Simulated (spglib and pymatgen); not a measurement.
**GaCuTeSe: one structure**

The cell below is in an arbitrary setting: basis, origin, orientation and order of atoms are not standard.

```
CELL_PARAMETERS angstrom
     -2.94246    -2.94944     5.83092
     -2.94246     2.94944     5.83092
      0.00000     5.89888   -11.66183
ATOMIC_POSITIONS crystal
  Cu 0.59205 0.27692 0.28711
  Cu 0.36051 0.50846 0.55557
  Ga 0.09255 0.77642 0.78761
  Ga 0.86001 0.00896 0.05507
  Se 0.22038 0.14859 0.42134
  Se 0.73218 0.63679 0.92134
  Te 0.50324 0.89269 0.18482
  Te 0.94932 0.39269 0.65786
```

Task: Determine the space group and list the independent atoms.

Result: Orthorhombic, point group 222, Pearson symbol oI16; the primitive cell holds 8 atoms. Sites, in one of the equivalent choices of origin:

Space group I2₁2₁2₁ (No. 24); a = 5.8849 Å, b = 5.8989 Å, c = 11.6618 Å, α = 90.00°, β = 90.00°, γ = 90.00°

| atom | site | symmetry | x | y | z |
|---|---|---|---|---|---|
| Ga | 4c | ..2 | 0.0000 | 0.2500 | 0.1163 |
| Cu | 4c | ..2 | 0.0000 | 0.2500 | 0.6158 |
| Te | 4a | 2.. | 0.7365 | 0.0000 | 0.2500 |
| Se | 4b | .2. | 0.2500 | 0.0059 | 0.5000 |

Coordinates from mp-1224994 of the Materials Project (computed, not measured). Worked out with spglib and pymatgen to 0.01 Å.
